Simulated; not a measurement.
Molecule: sum formula BNH (charge +1, singlet). 
Coordinates optimised at B3LYP-D3(BJ)/def2-TZVP:
```xyz
3

B      0.0000     0.0000    -0.8158
N      0.0000     0.0000     0.3836
H      0.0000     0.0000     1.3940
```
Charge +1, spin multiplicity 1.

Basis-set convergence of Hartree-Fock and CCSD(T) correlation energies (hartree) with the program. Valence correlation only, unless marked. Spin-orbit coupling is left out. No relativistic terms.

The Hartree-Fock reference is unstable (checked in the largest basis), which strains HF and MP2. 

```tsv
basis	functions	E(HF)	E(corr, CCSD(T))
cc-pVDZ	33	-79.22459	-0.24434
cc-pVTZ	74	-79.24607	-0.29180
cc-pVQZ	140	-79.25191	-0.30789
cc-pV5Z	237	-79.25303	-0.31316
```

Extrapolating the two largest sets (X = 4 and 5) as X^-3: E(corr) = (125·(-0.31316) - 64·(-0.30789))/61 = -0.3187 Eh, an estimate of the basis-set limit. The largest set recovers 98.3 % of it, the smallest 76.7 %.
